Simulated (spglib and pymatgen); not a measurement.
Sc₂S₃ structure problem

An unreduced description of a crystal follows.

```
CELL_PARAMETERS angstrom
      3.20451    -5.54418     0.00000
      3.20451     5.54418     0.00000
     -2.13572    11.08837     6.01112
ATOMIC_POSITIONS crystal
  S  0.56907 0.70406 0.45436
  S  0.53505 0.69132 0.94372
  S  0.89766 0.34927 0.45817
  S  0.22190 0.02503 0.45817
  S  0.88222 0.37035 0.93991
  S  0.20646 0.04611 0.93991
  Sc 0.55206 0.19769 0.19904
  Sc 0.55206 0.19769 0.69904
  Sc 0.21919 0.53056 0.69904
  Sc 0.88493 0.86482 0.69904
```

**Question.** Reduce this cell to its standard setting and name the space group.

**Answer.** Monoclinic, point group 2/m, Pearson symbol mS20; the primitive cell holds 10 atoms. Sites, in one of the equivalent choices of origin:

Space group C2/m (No. 12); a = 6.409 Å, b = 11.088 Å, c = 6.379 Å, α = γ = 90.00°, β = 109.56°

| atom | site | symmetry | x | y | z |
|---|---|---|---|---|---|
| Sc | 4h | 2 | 0.5000 | 0.1671 | 0.5000 |
| Sc | 2c | 2/m | 0.5000 | 0.5000 | 0.5000 |
| Sc | 2b | 2/m | 0.0000 | 0.5000 | 0.0000 |
| S | 8j | 1 | 0.2486 | 0.3379 | 0.2591 |
| S | 4i | m | 0.2617 | 0.0000 | 0.2553 |

The structure is the DFT-relaxed one (GGA, GGA+U or r2SCAN) of Materials Project entry mp-684969. Analysis: spglib and pymatgen, 0.01 Å.
